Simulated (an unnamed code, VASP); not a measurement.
# Cross-check of SiC (Moissanite 3C) between VASP and the unnamed code, part 2 of 2

Aim: how closely do two programs agree when they are given the same cell, functional and k mesh?  The cell comes out of the VASP series on this material, whose earlier steps may have relaxed, scaled or displaced it; both programs get it as it stands.

VASP 6.6.1 and the unnamed code.

So far. Step 4 (Differences): The walks stopped with 0.01 GPa left in the unnamed code and -0.02 GPa in VASP; each walk ends within a tolerance, so the volume difference is uncertain by about these residues over the bulk modulus, most in soft cells.

## (5) the unnamed code: zone-centre phonons, RPBE

Level of this step: the unnamed code beside VASP: Kohn-Sham DFT, plane waves, RPBE (unnamed code).

Second derivatives magnify differences that forces hide, and they need a tight electronic threshold.

input.yaml

```yaml
crystal:
  lattice:
    - [0.0, 2.1992930544, 2.1992930544]
    - [2.1992930544, 0.0, 2.1992930544]
    - [2.1992930544, 2.1992930544, 0.0]
  atoms:
    - { symbol: Si, position: [0.0, 0.0, 0.0] }
    - { symbol: C, position: [0.75, 0.75, 0.75] }
hamiltonian:
  xc: rpbe
  pseudopotentials: { kind: paw }
kpoints:
  mp_grid: { grid: [12, 12, 12] }
scf:
  occupations: { method: fixed }
phonons:
  method: dfpt
  qpoints: [[0, 0, 0]]
  dielectric: true
  rigid_motions: translations
```

Command:

```
> dft run input.yaml --threads 4 --pin off --max-ram 9216MiB --backend cpu --events-out ev --progress --plain --runs-dir out
```

Numbers of over 12 decimals in the logs are rounded to 6 here.

The log of the run:

```text
[...]
Crystal: 2 atoms, lattice volume = 21.275 Å³
Basis set: ecut = 420 eV, 411 PW (Γ), exchange–correlation on 48×48×48 points (8 copies of the dense FFT grid, shifted against one another)
Bands: 8, of which v1, the nominal top of the filled ones, is band 4 counted from 1 (3 counted from 0)
Symmetry: 24 space group operations
k-points: 280 of 1728 (irreducible under 4 space group operations, time reversal used)
[...]
934.76      1            19.8788
  optical modes at Γ + LO–TO along q̂ = [0.0000, 0.0000, 1.0000]:
      ω (cm⁻¹)  modes    IR ((D/Å)²/amu)
        768.22      2            39.7577
        934.76      1            19.8788
--- Phonons (arbitrary-q DFPT): 1 explicit q-point ---
  q = [0, 0, 0] (of the zone-centre solve; hermiticity 1.21e-8, symmetrization 1.01e-15): -0.00 -0.00 0.00 768.22 768.22 768.22
  sum rule: each row above includes the acoustic sum rule's correction from the zone centre's row sums; it moved no ω² by more than (1.18 cm⁻¹)²
[key lines of the parts left out:]
SCF converged after 7 iterations
Free energy (F): -891.482606 eV
Fermi energy:    9.235131 eV
```

Run time: 12 s. Hardware: 4 threads of Arm Neoverse V1, shared host; peak memory 0.54 GiB.

## (6) VASP: zone-centre phonons, RPBE

The same cell, functional and mesh now go to VASP, with its own data sets and cutoff.

INCAR

```
SYSTEM = SiC
PREC = Accurate
ENCUT = 520
EDIFF = 1E-08
NELM = 100
ISMEAR = 0
SIGMA = 0.03
LREAL = .FALSE.
ALGO = Normal
GGA = RP
NBANDS = 10
LORBIT = 11
LWAVE = .FALSE.
LCHARG = .FALSE.
KPAR = 8
IBRION = 8
LEPSILON = .TRUE.
LPEAD = .TRUE.
ISIF = 2
```

POSCAR

```
SiC
1.0
    0.0000000000      2.1992930544      2.1992930544
    2.1992930544      0.0000000000      2.1992930544
    2.1992930544      2.1992930544      0.0000000000
Si C
1 1
Direct
    0.0000000000      0.0000000000      0.0000000000
    0.7500000000      0.7500000000      0.7500000000
```

KPOINTS

```
Automatic mesh
0
Gamma
12 12 12
0 0 0
```

The projector-augmented-wave data sets are Si and C (PBE family, release 64).

Command:

```
> mpirun -np 8 vasp_std
```

The log of the run:

```text
[banner, memory and clock lines left out]
running    8 mpi-ranks, on    1 nodes
[...]
[... a notice as in an earlier step ...]

 [... a notice as in an earlier step ...]

 LDA part: xc-table for (Slater+PW92), standard interpolation
 POSCAR, INCAR and KPOINTS ok, starting setup
[...]
entering main loop
       N       E                     dE             d eps       ncg     rms          rms(c)
[... 12 cycles as in an earlier step ...]
DAV:  13    -0.143247824475E+02   -0.19404E-07   -0.16300E-07  1636   0.305E-03    0.120E-03
DAV:  14    -0.143247824059E+02    0.41597E-07   -0.23113E-08  1602   0.109E-03    0.466E-04
DAV:  15    -0.143247824066E+02   -0.74874E-09   -0.93199E-10   768   0.265E-04
   1 F= -.14324782E+02 E0= -.14324782E+02  d E =-.212195E-11
 Linear response reoptimize wavefunctions to high precision
DAV:   1    -0.143247824079E+02   -0.12340E-08   -0.58057E-11   838   0.577E-05
DAV:   2    -0.143247824079E+02    0.65938E-11   -0.41829E-12   746   0.178E-05
[...]
force on displaced ion       1 direction 1 : -18.235  -0.000  -0.000
 Born effective charge ion    1 direction 1 :   2.680   0.000   0.000
 Linear response progress:
  Degree of freedom:   2/  2
       N       E                     dE             d eps       ncg     rms          rms(c)
RMM:   1    -0.123715223160E+00   -0.12372E+00    0.70701E-02 12328   0.205E+00
RMM:   2    -0.121474067072E+00    0.22412E-02   -0.23699E-03  8577   0.386E-01    0.191E-01
RMM:   3    -0.121732411016E+00   -0.25834E-03   -0.63900E-04  8340   0.158E-01    0.970E-02
RMM:   4    -0.122861358275E+00   -0.11289E-02   -0.50888E-04  8313   0.137E-01    0.207E-02
RMM:   5    -0.122864255738E+00   -0.28975E-05   -0.10419E-05  8970   0.244E-02    0.192E-03
RMM:   6    -0.122871350833E+00   -0.70951E-05   -0.23739E-07  9334   0.249E-03    0.106E-03
RMM:   7    -0.122866986681E+00    0.43642E-05   -0.17623E-07  9081   0.121E-03    0.857E-05
RMM:   8    -0.122868084163E+00   -0.10975E-05    0.62123E-09  9597   0.153E-04    0.436E-05
RMM:   9    -0.122868086217E+00   -0.20537E-08    0.13619E-08  9293   0.106E-04    0.681E-06
 first order change of Fermi-energy   0.13044E-03
 force on displaced ion       2 direction 1 : -18.237   0.000   0.000
 Born effective charge ion    2 direction 1 :  -2.682   0.000   0.000
 Born effective charges drift removed
 Linear response finished
```

OUTCAR, selected parts (step 6):

```text
  Total       -0.0032815     -0.0032815     -0.0032815      0.0000000      0.0000000      0.0000000
  in kB       -0.2471208     -0.2471208     -0.2471208      0.0000000      0.0000000      0.0000000
  external PRESSURE =      -0.2471208 kB  Pullay stress =       0.0000000 kB

 POSITION                                       TOTAL-FORCE (eV/Angst)
 -----------------------------------------------------------------------------------
      0.00000      0.00000      0.00000         0.000000      0.000000      0.000000
      3.29894      3.29894      3.29894        -0.000000     -0.000000     -0.000000
 -----------------------------------------------------------------------------------
    total drift:                               -0.000000     -0.000000     -0.000000

 MACROSCOPIC STATIC DIELECTRIC TENSOR (including local field effects in DFT)
 ------------------------------------------------------
           7.018085    -0.000000    -0.000000
          -0.000000     7.018085     0.000000
           0.000000     0.000000     7.018085
 ------------------------------------------------------

 MACROSCOPIC STATIC DIELECTRIC TENSOR IONIC CONTRIBUTION
 ------------------------------------------------------
           3.354046     0.000000    -0.000000
           0.000000     3.354046     0.000000
          -0.000000    -0.000000     3.354046
 ------------------------------------------------------

[... 2 parts as in an earlier step ...]
```

## (7) Comparison

Both answers:

| quantity | unnamed code | VASP | difference |
| --- | --- | --- | --- |
| ε∞ xx | 7.03 | 7.02 | +0.12 % |
| ε∞ yy | 7.03 | 7.02 | +0.12 % |
| ε∞ zz | 7.03 | 7.02 | +0.12 % |
| Born charge of Si1 (mean of the diagonal) (e) | 2.69 | 2.68 | +0.01 |
| Born charge of C2 (mean of the diagonal) (e) | -2.69 | -2.68 | -0.01 |
| mode 4 to 6 (cm⁻¹) | 768.2 | 767.8 | +0.06 % |

## (8) Further runs

An all-electron run, which needs no data sets, serves as referee.

| run | difference in mode 4 to 6 (%) |
| --- | --- |
| as above | 0.060 |
| unnamed code's all-electron LAPW method | -0.034 |

The further unnamed-code run took 31 s on 4 threads of Arm Neoverse V1, shared host.

## (9) What came out

* difference in volume (relaxation of cell and atoms, RPBE): 0.21 %
* difference in mode 4 to 6 (zone-centre phonons, RPBE): 0.060 %

**Reading.** The difference in volume is 0.21 % (relaxation of cell and atoms, RPBE), within the 1.2 % picked in this series as the mark of a large difference, as far as the stopping tolerances let one tell. For zone-centre phonons, RPBE: the unnamed code's all-electron LAPW method cuts the difference in mode 4 to 6 from 0.060 to -0.034 %; whether that points to the cause isn't shown, since only the unnamed code's side was varied. The all-electron run, which needs no data set, lies 0.034 % from VASP and 0.094 % from the unnamed code's PAW result, so it sides with VASP. Differences of this kind measure data sets and numerical settings, not the functional's error against experiment.

[Lines on the potential files, build, host, timing and source positions are cut from VASP's logs without a mark.]

[Logs are printed without paths, hosts, clocks, repeated set-up lines and the standing remarks that a program may print on its own settings, such as how far it seeks lower states.]

[Hosts, paths, dates, database ids (printed as entryN), source tags and the programs' standing remarks are cut or masked in the printed files.]
